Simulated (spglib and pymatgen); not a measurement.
```
CELL_PARAMETERS angstrom
      5.12254     0.00000     0.00000
     -2.56127     4.43625     0.00000
      0.00000     0.00000     6.83389
ATOMIC_POSITIONS crystal
  La 0.00000 0.00000 0.00000
  La 0.00000 0.00000 0.50000
  Co 0.33333 0.66667 0.50000
  Co 0.66667 0.33333 0.50000
  Co 0.50000 0.00000 0.78961
  Co 0.50000 0.00000 0.21039
  Co 0.50000 0.50000 0.78961
  Co 0.50000 0.50000 0.21039
  Co 0.00000 0.50000 0.78961
  Co 0.00000 0.50000 0.21039
  B  0.33333 0.66667 0.00000
  B  0.66667 0.33333 0.00000
```

Give it as an XYZ file.


```xyz
12
Lattice="5.1225 0.0000 0.0000 -2.5613 4.4362 0.0000 0.0000 0.0000 6.8339" Properties=species:S:1:pos:R:3 pbc="T T T"
La     0.0000     0.0000     0.0000
La     0.0000     0.0000     3.4169
Co     0.0000     2.9575     3.4169
Co     2.5613     1.4787     3.4169
Co     2.5613     0.0000     5.3961
Co     2.5613     0.0000     1.4378
Co     1.2806     2.2181     5.3961
Co     1.2806     2.2181     1.4378
Co    -1.2806     2.2181     5.3961
Co    -1.2806     2.2181     1.4378
B      0.0000     2.9575     0.0000
B      2.5613     1.4787     0.0000
```

The structure is the DFT-relaxed one (GGA, GGA+U or r2SCAN) of Materials Project entry mp-1095566. Worked out with spglib and pymatgen to 0.01 Å.
